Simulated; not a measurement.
# MgO (001) on Au(100): work function and capacitance, part 4 of 5

Wanted: Δφ, ε and EOT of MgO (001) on Au(100).

Plane-wave DFT, PBE-D3(BJ), built-in PAW (the session's first sound run).

So far, work function, upper face (eV): step 2 (the bare metal) 4.99; step 3 (6 atoms, units 1) 3.69; step 7 (8 atoms, units 2) 3.27.

## (10) Response with the atoms held, 8 atoms, units 2

This step: plane-wave DFT, PBE-D3(BJ), built-in PAW; a film on a metal in a field, atoms held.

This step gave:

| Item | Value |
| --- | --- |
| equivalent conductor thickness p/(ε₀AE) | 12.41 Å |
| distance between the outer atoms | 10.62 Å |
| vacuum-equivalent thickness | -0.3475 Å |
| film thickness | 4.705 Å |

Local field over the applied field, running mean. From the potentials at -0.1 and 0.1 V/Å; running mean over 1.989 and then 2.105 Å. Local field over applied field against z:

z (Å), local field over applied field and a bar:
```
      4.5      0.996 ##############################
      5.0      0.989 ##############################
      5.5      0.970 #############################
      6.0      0.928 ############################
      6.5      0.843 #########################
      7.0      0.709 #####################
      7.5      0.535 ################
      8.0      0.348 ##########
      8.5      0.188 #####
      9.0      0.080 ##
      9.5      0.025 #
     10.0      0.009 
     10.5      0.010 
     11.0      0.012 
     11.5      0.012 
     12.0      0.011 
     12.5      0.010 
     13.0      0.009 
     13.5      0.008 
     14.0      0.009 
     14.5      0.021 
     15.0      0.044 #
     15.5      0.077 ##
     16.0      0.114 ###
     16.5      0.144 ####
     17.0      0.169 #####
     17.5      0.190 ######
     18.0      0.205 ######
     18.5      0.215 ######
     19.0      0.223 #######
     19.5      0.253 #######
     20.0      0.324 ##########
     20.5      0.441 #############
     21.0      0.591 ##################
     21.5      0.739 ######################
     22.0      0.856 ##########################
     22.5      0.932 ############################
     23.0      0.971 #############################
     23.5      0.989 ##############################
     24.0      0.996 ##############################
```

The induced electron density oscillates, so the rows of the table below give means over windows of 0.5 Å about each position, cut where the curve ends. Its maxima inside the range that stand out by 2 % of the span (Å: e/Å³ per V/Å): 7.93: 0.00420, 8.96: 4.3e-4, 11.01: 2.3e-4, 13.80: 1.6e-4, 14.54: 4.1e-4, 15.27: 0, 16.74: 0.00102, 17.47: 6.9e-4, 18.94: 0.00194, 19.82: 5.2e-4. Its minima: 8.66: 2.3e-4, 9.84: -5.3e-4, 12.19: -6.8e-5, 14.24: -5.8e-5, 14.98: -5.1e-4, 15.71: -0.00197, 17.18: -9.1e-4, 18.06: -0.00202, 19.53: -6.8e-4, 20.56: -0.00349.

Electrons, planar mean, per unit field. The induced electron density by z; means over each step:

z (Å), induced electron density (e/Å³ per V/Å) and a bar from the least value:
```
      4.5    0.00001 ##############
      5.0    0.00004 ##############
      5.5    0.00011 ##############
      6.0    0.00029 ###############
      6.5    0.00072 #################
      7.0    0.00169 #####################
      7.5    0.00321 ###########################
      8.0    0.00385 ##############################
      8.5    0.00119 ###################
      9.0    0.00025 ###############
      9.5   -0.00032 ############
     10.0   -0.00033 ############
     10.5    0.00012 ##############
     11.0    0.00016 ##############
     11.5   -0.00001 ##############
     12.0   -0.00004 ##############
     12.5   -0.00004 ##############
     13.0    0.00000 ##############
     13.5    0.00005 ##############
     14.0    0.00006 ##############
     14.5    0.00018 ##############
     15.0   -0.00023 #############
     15.5   -0.00112 #########
     16.0   -0.00113 #########
     16.5    0.00061 ################
     17.0    0.00008 ##############
     17.5    0.00010 ##############
     18.0   -0.00158 #######
     18.5   -0.00020 #############
     19.0    0.00164 #####################
     19.5   -0.00001 ##############
     20.0   -0.00070 ###########
     20.5   -0.00323 
     21.0   -0.00278 ##
     21.5   -0.00152 #######
     22.0   -0.00068 ###########
     22.5   -0.00028 ############
     23.0   -0.00011 #############
     23.5   -0.00004 ##############
     24.0   -0.00002 ##############
```

From the metal's top layer to the film's top atom it is 4.7 Å, gap included. Seen from far outside, the potential is that of a bare conductor whose surface lies 0.35 Å over the top atom: the vacuum-equivalent thickness, -0.35 Å.

## (11) Film on the metal, relaxed, 10 atoms, units 3

This step: plane-wave DFT, PBE-D3(BJ), built-in PAW.

System of this step: 3 units of MgO (001) on Au(100). The cell holds 10 atoms: 4 Au, 3 Mg and 3 O. Its edges and angles: a = 2.977 Å, b = 2.977 Å, c = 30.299 Å, α = 90.0°, β = 90.0°, γ = 90.0°. Regions: metal, 4 atoms (4 Au); film, 6 atoms (3 Mg and 3 O). Vacuum lies along c.

The next thickness, treated alike, to see whether the work function has settled and what the added layers screen.

input.yaml

```yaml
crystal:
  lattice:
    - [2.97691955, 0.0, 0.0]
    - [0.0, 2.97691955, 0.0]
    - [0.0, 0.0, 30.2993443986]
  atoms:
    - { symbol: Au, position: [0.5, 0.5, 0.2970361299] }
    - { symbol: Au, position: [0.0, 0.0, 0.3626959048] }
    - { symbol: Au, position: [0.5, 0.5, 0.4283556797] }
    - { symbol: Au, position: [0.0, 0.0, 0.4940154546] }
    - { symbol: Mg, position: [0.5, 0.5, 0.5640169693] }
    - { symbol: O, position: [0.0, 0.0, 0.5640169693] }
    - { symbol: Mg, position: [0.0, 0.0, 0.6334904197] }
    - { symbol: O, position: [0.5, 0.5, 0.6334904197] }
    - { symbol: Mg, position: [0.5, 0.5, 0.7029638701] }
    - { symbol: O, position: [0.0, 0.0, 0.7029638701] }
kpoints:
  mp_grid: { grid: [12, 12, 1] }
hamiltonian:
  xc: pbe
  dispersion: d3bj
scf:
  occupations: { method: fermi_dirac, width: 0.1 }
  convergence: { dr2_threshold: 1.0e-09 }
efield:
  axis: 3
  dipole_correction: true
  ramp_position: 0.97
  ramp_width: 0.06
relax:
  f_tol: 0.01
  max_steps: 90
  constraints: [{ sites: [0, 1] }]
output:
  write_potential: true
  write_density: true
  volumetric_format: npy
```

Started as:

```
dft run input.yaml --threads 4 --pin off --max-ram 12288MiB --backend cpu --events-out ev --progress --plain --runs-dir out
```

Numbers of over 12 decimals in the logs are rounded to 6 here.

The log of the run:

```text
[...]
Crystal: 10 atoms, lattice volume = 268.514 Å³
Basis set: ecut = 420 eV, 5097 PW (Γ), exchange–correlation on 40×40×432 points (8 copies of the dense FFT grid, shifted against one another)
Bands: 75, of which v1, the nominal top of the filled ones, is band 62 counted from 1 (61 counted from 0)
Symmetry: 8 space group operations
[...]
- { symbol: Au, position: [0.500000, 0.500000, 0.427855] }
    - { symbol: Au, position: [0, 0.0, 0.492291] }
    - { symbol: Mg, position: [0.500000, 0.500000, 0.575126] }
    - { symbol: O, position: [0, 0.0, 0.576989] }
    - { symbol: Mg, position: [0, 0.0, 0.646283] }
    - { symbol: O, position: [0.500000, 0.500000, 0.645772] }
    - { symbol: Mg, position: [0.500000, 0.500000, 0.715082] }
    - { symbol: O, position: [0, 0.0, 0.716841] }
[key lines of the parts left out:]
SCF converged after 8 iterations
Free energy (F): -60081.477793 eV
Fermi energy:    5.089606 eV
Dipole field:    D = 0.056873 V/Å  (p = 0.084395 e·Å, saw-weighted, corrected)
Work function:   Φ+ = 3.2862 eV   Φ− = 5.0094 eV
```

It took 1.9 min on 4 threads of Arm Neoverse V1, shared host; peak memory 0.92 GiB; 7.3 min of CPU time.

Relaxation path:

```
step  energy less that of the first step (eV)  largest force component (eV/Å)
   1                                   0.0000                          2.9238
   2                                  -0.3339                          0.9296
   3                                  -0.4291                          0.1479
   4                                  -0.4103                          0.6230
   5                                  -0.4398                          0.0461
   6                                  -0.4415                          0.0137
   7                                  -0.4416                          0.0047
```

Relaxation step 4 was tried and not accepted.

Forces are held to the 8 operations that the run works with; a distortion that breaks them can't arise in this run.

The atoms that moved most (Å):

```
atom     dx     dy      dz  length
 O10  0.000  0.000   0.420   0.420
  O6  0.000  0.000   0.393   0.393
 Mg7  0.000  0.000   0.388   0.388
  O8  0.000  0.000   0.372   0.372
 Mg9  0.000  0.000   0.367   0.367
 Mg5  0.000  0.000   0.337   0.337
 Au4  0.000  0.000  -0.052   0.052
 Au3  0.000  0.000  -0.015   0.015
```

The relaxation took 7 steps and lowered the energy by 0.44 eV; the largest force on the free atoms ends at 0.0047 eV/Å.

The work function is now 3.29 eV, -1.71 eV from the bare metal.

## (12) Atoms held, 10 atoms, units 3, field 0.1 V/Å

input.yaml

```yaml
crystal:
  lattice:
    - [2.97691955, 0.0, 0.0]
    - [0.0, 2.97691955, 0.0]
    - [0.0, 0.0, 30.2993443986]
  atoms:
    - { symbol: Au, position: [0.5, 0.5, 0.2970361299] }
    - { symbol: Au, position: [0.0, 0.0, 0.3626959048] }
    - { symbol: Au, position: [0.5, 0.5, 0.4278550262] }
    - { symbol: Au, position: [0.0, 0.0, 0.4922910659] }
    - { symbol: Mg, position: [0.5, 0.5, 0.5751256376] }
    - { symbol: O, position: [0.0, 0.0, 0.5769890276] }
    - { symbol: Mg, position: [0.0, 0.0, 0.6462825785] }
    - { symbol: O, position: [0.5, 0.5, 0.6457715157] }
    - { symbol: Mg, position: [0.5, 0.5, 0.7150824269] }
    - { symbol: O, position: [0.0, 0.0, 0.7168407285] }
kpoints:
  mp_grid: { grid: [12, 12, 1] }
hamiltonian:
  xc: pbe
  dispersion: d3bj
scf:
  occupations: { method: fermi_dirac, width: 0.1 }
  convergence: { dr2_threshold: 1.0e-10 }
efield:
  axis: 3
  dipole_correction: true
  ramp_position: 0.97
  ramp_width: 0.06
  amplitude: 0.1
output:
  write_potential: true
  write_density: true
  volumetric_format: npy
```

The log of the run:

```text
[...]
Crystal: 10 atoms, lattice volume = 268.514 Å³
Basis set: ecut = 420 eV, 5097 PW (Γ)
Bands: 75, of which v1, the nominal top of the filled ones, is band 62 counted from 1 (61 counted from 0)
Symmetry: 8 space group operations
[...]
k-points: 28 of 144
[...]
k-point 0: bands = [... 58 lower, 3.1354, 3.1354, 3.1378, 3.2815, 3.2815, 5.1753, 6.6633, 7.2229, ... 9 higher]
  k-point 1: bands = [... 58 lower, 2.9332, 3.0825, 3.1376, 3.3106, 3.5143, 5.4093, 7.0144, 7.3849, ... 9 higher]
  k-point 2: bands = [... 58 lower, 2.8222, 3.0620, 3.1331, 3.3187, 3.9005, 5.9661, 7.6734, 7.9791, ... 9 higher]
  k-point 27: bands = [... 58 lower, 3.3996, 3.7051, 6.8828, 6.8828, 9.2599, 9.2599, 9.5285, 9.5456, ... 9 higher]
[key lines of the parts left out:]
SCF converged after 15 iterations
Free energy (F): -60081.489362 eV
Fermi energy:    5.037362 eV
Dipole field:    D = 0.102453 V/Å  (p = 0.152031 e·Å, saw-weighted, corrected)
```

The job ended after 28 s (4 threads; peak memory 1 GiB; 1.8 min of CPU time).

The dipole is 0.152 e·Å.

## (13) Single point, 10 atoms, units 3, field -0.1 V/Å

Changes to input.yaml since step 12:

```diff
@@ -29,3 +29,3 @@
   ramp_width: 0.06
-  amplitude: 0.1
+  amplitude: -0.1
 output:
```

The log of the run:

```text
[...]
Crystal: 10 atoms, lattice volume = 268.514 Å³
Basis set: ecut = 420 eV, 5097 PW (Γ)
Bands: 75, of which v1, the nominal top of the filled ones, is band 62 counted from 1 (61 counted from 0)
Symmetry: 8 space group operations
[...]
k-points: 28 of 144
[...]
k-point 0: bands = [... 58 lower, 3.0225, 3.1464, 3.2463, 3.3796, 3.3796, 5.2695, 6.6365, 6.9932, ... 9 higher]
  k-point 1: bands = [... 58 lower, 2.9837, 3.0321, 3.1943, 3.4127, 3.6019, 5.5069, 6.8669, 7.2661, ... 9 higher]
  k-point 2: bands = [... 58 lower, 2.8376, 2.9817, 3.1945, 3.4235, 3.9914, 6.0712, 7.2905, 8.0811, ... 9 higher]
  k-point 27: bands = [... 58 lower, 3.4980, 3.8172, 6.9865, 6.9865, 9.3648, 9.3648, 9.6340, 9.6487, ... 9 higher]
[key lines of the parts left out:]
SCF converged after 15 iterations
Free energy (F): -60081.472484 eV
Fermi energy:    5.141232 eV
Dipole field:    D = 0.011284 V/Å  (p = 0.016744 e·Å, saw-weighted, corrected)
```

Run time: 28 s. Hardware: 4 threads; peak memory 1 GiB; 1.8 min of CPU time.

The dipole is 0.0167 e·Å.

## (14) Response with the atoms held, 10 atoms, units 3

This step: plane-wave DFT, PBE-D3(BJ), built-in PAW; a film on a metal in a field, atoms held.

Local field over the applied field, running mean. From the potentials at -0.1 and 0.1 V/Å; running mean over 1.989 and then 2.105 Å. Local field over applied field against z:

z (Å), local field over applied field and a bar:
```
        5      0.989 ##############################
        6      0.927 ############################
        7      0.708 #####################
        8      0.347 ##########
        9      0.079 ##
       10      0.009 
       11      0.011 
       12      0.011 
       13      0.010 
       14      0.010 
       15      0.047 #
       16      0.118 ###
       17      0.178 #####
       18      0.230 #######
       19      0.270 ########
       20      0.278 ########
       21      0.262 ########
       22      0.326 ##########
       23      0.573 #################
       24      0.844 #########################
       25      0.968 #############################
       26      0.995 ##############################
```

From the metal's top layer to the film's top atom it is 6.8 Å, gap included. Seen from far outside, the potential is that of a bare conductor whose surface lies 0.35 Å under the top atom: the vacuum-equivalent thickness, 0.35 Å.

## (15) Film on the metal, relaxed, 14 atoms, units 5

This step: plane-wave DFT, PBE-D3(BJ), built-in PAW.

System of this step: 5 units of MgO (001) on Au(100). The cell holds 14 atoms: 4 Au, 5 Mg and 5 O. Cell: a = 2.977 Å, b = 2.977 Å, c = 34.509 Å, α = 90.0°, β = 90.0°, γ = 90.0°. Regions: metal, 4 atoms (4 Au); film, 10 atoms (5 Mg and 5 O). Vacuum lies along c.

The next thickness, treated alike, to see whether the work function has settled and what the added layers screen.

input.yaml

```yaml
crystal:
  lattice:
    - [2.97691955, 0.0, 0.0]
    - [0.0, 2.97691955, 0.0]
    - [0.0, 0.0, 34.5093443986]
  atoms:
    - { symbol: Au, position: [0.5, 0.5, 0.2607989273] }
    - { symbol: Au, position: [0.0, 0.0, 0.318448476] }
    - { symbol: Au, position: [0.5, 0.5, 0.3760980248] }
    - { symbol: Au, position: [0.0, 0.0, 0.4337475736] }
    - { symbol: Mg, position: [0.5, 0.5, 0.4952091874] }
    - { symbol: O, position: [0.0, 0.0, 0.4952091874] }
    - { symbol: Mg, position: [0.0, 0.0, 0.5562071588] }
    - { symbol: O, position: [0.5, 0.5, 0.5562071588] }
    - { symbol: Mg, position: [0.5, 0.5, 0.6172051301] }
    - { symbol: O, position: [0.0, 0.0, 0.6172051301] }
    - { symbol: Mg, position: [0.0, 0.0, 0.6782031014] }
    - { symbol: O, position: [0.5, 0.5, 0.6782031014] }
    - { symbol: Mg, position: [0.5, 0.5, 0.7392010727] }
    - { symbol: O, position: [0.0, 0.0, 0.7392010727] }
kpoints:
  mp_grid: { grid: [12, 12, 1] }
hamiltonian:
  xc: pbe
  dispersion: d3bj
scf:
  occupations: { method: fermi_dirac, width: 0.1 }
  convergence: { dr2_threshold: 1.0e-09 }
efield:
  axis: 3
  dipole_correction: true
  ramp_position: 0.97
  ramp_width: 0.06
relax:
  f_tol: 0.01
  max_steps: 90
  constraints: [{ sites: [0, 1] }]
output:
  write_potential: true
  write_density: true
  volumetric_format: npy
```

The log of the run:

```text
[...]
Crystal: 14 atoms, lattice volume = 305.824 Å³
Basis set: ecut = 420 eV, 5791 PW (Γ), exchange–correlation on 40×40×480 points (8 copies of the dense FFT grid, shifted against one another)
Bands: 94, of which v1, the nominal top of the filled ones, is band 78 counted from 1 (77 counted from 0)
Symmetry: 8 space group operations
[...]
- { symbol: O, position: [0, 0.0, 0.506513] }
    - { symbol: Mg, position: [0, 0.0, 0.567184] }
    - { symbol: O, position: [0.5, 0.5, 0.566914] }
    - { symbol: Mg, position: [0.5, 0.5, 0.627995] }
    - { symbol: O, position: [0, 0.0, 0.628096] }
    - { symbol: Mg, position: [0, 0.0, 0.689198] }
    - { symbol: O, position: [0.5, 0.5, 0.689013] }
    - { symbol: Mg, position: [0.5, 0.5, 0.749755] }
    - { symbol: O, position: [0, 0.0, 0.751237] }
[key lines of the parts left out:]
SCF converged after 9 iterations
Free energy (F): -65070.909117 eV
Fermi energy:    5.708937 eV
Dipole field:    D = 0.050147 V/Å  (p = 0.084753 e·Å, saw-weighted, corrected)
Work function:   Φ+ = 3.2781 eV   Φ− = 5.0086 eV
```

It took 3.7 min on 4 threads; peak memory 1.2 GiB; 14 min of CPU time.

Relaxation path:

```
step  energy less that of the first step (eV)  largest force component (eV/Å)
   1                                   0.0000                          3.0177
   2                                  -0.3339                          0.9197
   3                                  -0.4272                          0.1434
   4                                  -0.4046                          0.6968
   5                                  -0.4378                          0.0387
   6                                  -0.4410                          0.0110
   7                                  -0.4411                          0.0057
```

Relaxation step 4 was tried and not accepted.

Forces are held to the 8 operations that the run works with; a distortion that breaks them can't arise in this run.

The atoms that moved most (Å):

```
atom     dx     dy     dz  length
 O14  0.000  0.000  0.415   0.415
  O6  0.000  0.000  0.390   0.390
Mg11  0.000  0.000  0.379   0.379
 Mg7  0.000  0.000  0.379   0.379
 O10  0.000  0.000  0.376   0.376
 O12  0.000  0.000  0.373   0.373
 Mg9  0.000  0.000  0.372   0.372
  O8  0.000  0.000  0.369   0.369
```

Running mean over 1.989 and then 2.105 Å of the planar mean; the ramp of the sawtooth is left out. Electron's electrostatic potential energy less the Fermi level against z:

```
z (Å)  electron's electrostatic potential energy less the Fermi level (eV)
    4                                                                 5.01
    5                                                                 5.00
    6                                                                 4.90
    7                                                                 3.38
    8                                                                -1.50
    9                                                                -6.37
   10                                                                -7.92
   11                                                                -8.16
   12                                                                -8.25
   13                                                                -8.30
   14                                                                -8.24
   15                                                                -6.97
   16                                                                -5.44
   17                                                                -6.07
   18                                                                -7.03
   19                                                                -7.03
   20                                                                -7.12
   21                                                                -7.16
   22                                                                -7.14
   23                                                                -7.14
   24                                                                -7.13
   25                                                                -7.04
   26                                                                -5.97
   27                                                                -1.66
   28                                                                 2.41
   29                                                                 3.23
   30                                                                 3.27
   31                                                                 3.28
```

The relaxation took 7 steps and lowered the energy by 0.44 eV; the largest force on the free atoms ends at 0.0057 eV/Å.

By hand: a sheet of dipoles makes a step −p/(ε₀A) in the electron's potential. With e/ε₀ = 180.95 V·Å, p = 0.08475 e·Å and A = 8.86 Å², that is −180.95 × (0.08475) / 8.86 = -1.731 eV, and the two vacuum levels of the run differ by -1.731 eV.

The work function is now 3.28 eV, -1.72 eV from the bare metal.

[end of part 4 of 5]

[Logs are printed without paths, hosts, clocks, repeated set-up lines and the standing remarks that a program may print on its own settings, such as how far it seeks lower states.]

[Hosts, paths, dates, database ids (printed as entryN), source tags and the programs' standing remarks are cut or masked in the printed files.]

[Maps of the electrostatic potential energy from the program leave out the sawtooth potential of an applied field or a dipole correction, so their vacuum need not be flat; planar profiles and work functions include it.]
